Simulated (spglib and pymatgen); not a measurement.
Simulated powder pattern, Fe Kα, λ = 1.93735 Å (kinematic, ideal powder, no thermal factors, no anomalous dispersion; the 14 strongest lines at most, above 1 %, up to 2θ = 90°):

| 2θ (°) | I/Imax (%) |
|---|---|
| 20.70 | 51 |
| 37.82 | 27 |
| 38.29 | 71 |
| 38.38 | 85 |
| 39.15 | 98 |
| 39.41 | 75 |
| 43.18 | 98 |
| 43.86 | 100 |
| 46.61 | 48 |
| 47.79 | 69 |
| 64.88 | 31 |
| 66.55 | 30 |
| 67.42 | 23 |
| 67.71 | 21 |

### Question
To which candidate does the pattern belong?
(A) K3Mn2O8, P2₁/m (No. 11), a = 7.9698 Å, b = 5.8750 Å, c = 9.9368 Å, α = γ = 90.00°, β = 111.50°
(B) Mn(IO3)2, P2₁ (No. 4), a = 5.6094 Å, b = 5.0306 Å, c = 9.6677 Å, α = γ = 90.00°, β = 90.26°
(C) K4MnO4, P-1 (No. 2), a = 6.2393 Å, b = 6.4185 Å, c = 9.3805 Å, α = 78.41°, β = 71.38°, γ = 67.22°
(D) K4HfO4, P-1 (No. 2), a = 6.5308 Å, b = 6.5418 Å, c = 9.7367 Å, α = 72.10°, β = 80.04°, γ = 66.93°

### Answer
C, K4MnO4, P-1 (No. 2), a = 6.2393 Å, b = 6.4185 Å, c = 9.3805 Å, α = 78.41°, β = 71.38°, γ = 67.22°

Other candidates: K4HfO4, DFT-relaxed, Materials Project mp-1211649; Mn(IO3)2, DFT-relaxed, Materials Project mp-554980; K3Mn2O8, DFT-relaxed, Materials Project mp-1194415.

Structure: Materials Project mp-1211757, relaxed with DFT. By spglib and pymatgen, symprec 0.01 Å.
